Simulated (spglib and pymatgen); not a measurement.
Space group Pnma (No. 62); a = 5.8069 Å, b = 4.1763 Å, c = 7.9679 Å, α = 90.00°, β = 90.00°, γ = 90.00°

```
atom  site  symmetry       x       y       z
----  ----  --------  ------  ------  ------
Sb      4c       .m.  0.2177  0.7500  0.3923
Rh      4c       .m.  0.1588  0.7500  0.0697
Rh      4c       .m.  0.4614  0.2500  0.1988
```

Q: Decompose the zone-centre vibrations into irreducible representations and say which are IR or Raman active.

A: Point group mmm, 12 atoms in the primitive cell, 36 modes. Γ = 6Ag + 3B1g + 6B2g + 3B3g + 3Au + 6B1u + 3B2u + 6B3u. Acoustic: B1u + B2u + B3u. IR active: 5B1u + 2B2u + 5B3u. Raman active: 6Ag + 3B1g + 6B2g + 3B3g. Silent: 3Au. (Labels as in phonopy's character tables, standard setting.)

Structure: Materials Project mp-21359, relaxed with DFT. (spglib and pymatgen; tolerance 0.01 Å.)
